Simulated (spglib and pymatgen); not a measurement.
**TlAsPd5 in P4/mmm**

Space group P4/mmm (No. 123); a = b = 4.0396 Å, c = 7.1055 Å, α = β = γ = 90.00°

```json
[
 {"atom": "Tl", "site": "1c", "symmetry": "4/mmm", "x": "0.5000", "y": "0.5000", "z": "0.0000"},
 {"atom": "As", "site": "1b", "symmetry": "4/mmm", "x": "0.0000", "y": "0.0000", "z": "0.5000"},
 {"atom": "Pd", "site": "1a", "symmetry": "4/mmm", "x": "0.0000", "y": "0.0000", "z": "0.0000"},
 {"atom": "Pd", "site": "4i", "symmetry": "2mm.", "x": "0.0000", "y": "0.5000", "z": "0.2928"}
]
```

Problem. List all atoms of the conventional cell.

Solution. 7 atoms, in fractional coordinates:

```csv
atom,x,y,z
Tl,0.5000,0.5000,0.0000
As,0.0000,0.0000,0.5000
Pd,0.0000,0.0000,0.0000
Pd,0.0000,0.5000,0.2928
Pd,0.0000,0.5000,0.7072
Pd,0.5000,0.0000,0.2928
Pd,0.5000,0.0000,0.7072
```

Structure: Materials Project mp-11873, relaxed with DFT. (spglib and pymatgen; tolerance 0.01 Å.)
